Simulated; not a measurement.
Process, species as SMILES: COC=O [methyl formate] → CC(=O)O
Geometries: B3LYP-D3(BJ)/def2-TZVP minima from the program, one conformer each, not searched for the lowest.

Wanted: isomerisation energy (electronic energy difference), in kcal/mol. Correlated levels leave the core frozen unless marked. No spin-orbit coupling. No relativistic terms. CBS(X,Y): correlation extrapolated as X^-3; Hartree-Fock from the larger set. The bracket is a focal-point correction in the basis named.

```csv
level,program,isomerisation energy (kcal/mol)
PBE0/def2-SVP,unnamed code,-17.2
PBE0-D3(BJ)/def2-TZVP,unnamed code + dftd3,-17.2
PBE0-D4/def2-TZVPD,unnamed code + dftd4,-17.4
CAM-B3LYP-D3(BJ)/def2-TZVPD,unnamed code + dftd3,-16.1
```

Task: What does RI-MP2/CBS(aug-cc-pVTZ,aug-cc-pVQZ)+[CCSD(T)-MP2]/aug-cc-pVTZ give?

Result: -16.9 kcal/mol, so CAM-B3LYP-D3(BJ)/def2-TZVPD differs from it by 0.8 kcal/mol.
